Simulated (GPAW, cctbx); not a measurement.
## Ca3Hg: what bonding does to one electron reflection, worked out

Ca3Hg, Pm-3m (no. 221), a = 5.0838 Å, b = 5.0838 Å, c = 5.0838 Å, α = 90.00°, β = 90.00°, γ = 90.00°.

| atom | mult. | x | y | z |
| --- | --- | --- | --- | --- |
| Hg1 | 1 | 0 | 0 | 0 |
| Ca1 | 3 | 0 | 1/2 | 1/2 |

The structure was built from the Cu3Au structure type, with a starting volume within about 10 % of a database entry's, and then relaxed; it need not be the stable form.

A DFT run (GPAW, PBE, 450 eV, 5×5×5 k-points, Fermi–Dirac width 0.1 eV) gives the static X-ray structure factor of 010 as 58.541 e for the conventional cell; superposed free atoms give 58.697 e. **Problem.** Find the Fourier component V of the crystal potential and the two-beam extinction distance at 120 kV in both cases.

### 1. Geometry

The cell volume is Ω = 131.39 Å³ and d(010) = 5.0838 Å, so g = 1/d = 0.1967 Å⁻¹.

### 2. The nuclei

Electrons feel nuclei as well as electrons, so the nuclear charges are summed with the same phases.

Phase sums Σ exp(2πi h·x), turned so that the total is real and positive: Hg +1.000, Ca -1.000. Then F_Z = 80 × (+1.000) + 20 × (-1.000) = 60.00 e. The electron term has the same sign for this reflection.

### 3. Mott–Bethe

Poisson's equation, term by term, gives V = (e/4πε₀)(F_Z − F)/(πΩg²), with e/4πε₀ = 14.3996 V Å.

The prefactor is 14.3996 × 5.0838²/(π × 131.39) = 0.90157 V per electron. Free atoms: (60.00 − 58.697) × 0.90157 = 1.175 V. Crystal: (60.00 − 58.541) × 0.90157 = 1.315 V. F changes by -0.27 % and V by +12.0 %: the same 0.16 e is measured against F_Z − F = 1.3 e in place of F = 58.7 e.

### 4. Extinction distance

In the two-beam case ξ = 1/(λU) with U = 2γm₀eV/h², that is ξ = 150.41 V Å²/(γλV).

At 120 kV, λ = 0.03349 Å and γ = 1.2348. Free atoms: ξ = 3096 Å. Crystal: ξ = 2765 Å. The thickness fringes go as sin²(πt/ξ), so the two patterns slip by a quarter of a period when t|1/ξ₁ − 1/ξ₀| = 1/4, at t ≈ 646 nm. Thermal motion, absorption and many-beam coupling, left out here, change a real pattern.

### 5. Answer

V(010) is 1.32 V against 1.17 V, and ξ is 2765 against 3096 Å. Limits: static atoms, two beams.

Run times and hardware (Ca3Hg), on shared hosts:

| program | run | level | atoms | k-mesh | cutoff | hardware | wall time |
| --- | --- | --- | --- | --- | --- | --- | --- |
| GPAW | relaxation | PBE | 4 | 4×4×4 | 570 eV | 4 MPI ranks of Arm Neoverse N1 | 19 s |
| GPAW | SCF and density | PBE | 4 | 5×5×5 | 450 eV | 4 MPI ranks of Arm Neoverse N1 | 18 s |
| cctbx | structure factors | – | – | – | – | 1 thread of Arm Neoverse N1 | 0.51 s |

Each time is that of one step. Some steps read the files of earlier runs, which need not all be listed here.
